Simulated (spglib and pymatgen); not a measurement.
Space group Fd-3m, origin choice 1 (No. 227); a = b = c = 10.3170 Å, α = β = γ = 90.00°

| atom | site | symmetry | x | y | z |
|---|---|---|---|---|---|
| Dy | 16d | .-3m | 0.6250 | 0.6250 | 0.6250 |
| Tc | 16c | .-3m | 0.1250 | 0.1250 | 0.1250 |
| O | 48f | 2.mm | 0.0000 | 0.0000 | 0.2133 |
| O | 8b | -43m | 0.5000 | 0.5000 | 0.5000 |

Q: Treat the ions as point charges Dy +3, Tc +4, O -2: what are the Madelung potentials and the lattice sum per formula unit?

A: Ewald energy -429.20 eV per Dy2Tc2O7 (-41411 kJ/mol). Potentials: Dy (16d) -31.81 V, Tc (16c) -42.82 V, O (48f) 23.50 V, O (8b) 21.49 V (zero of potential: the cell average). This is the point-charge term alone, without repulsion, polarisation or covalency.

The structure is the DFT-relaxed one (GGA, GGA+U or r2SCAN) of Materials Project entry mp-558960. (spglib and pymatgen; tolerance 0.01 Å.)
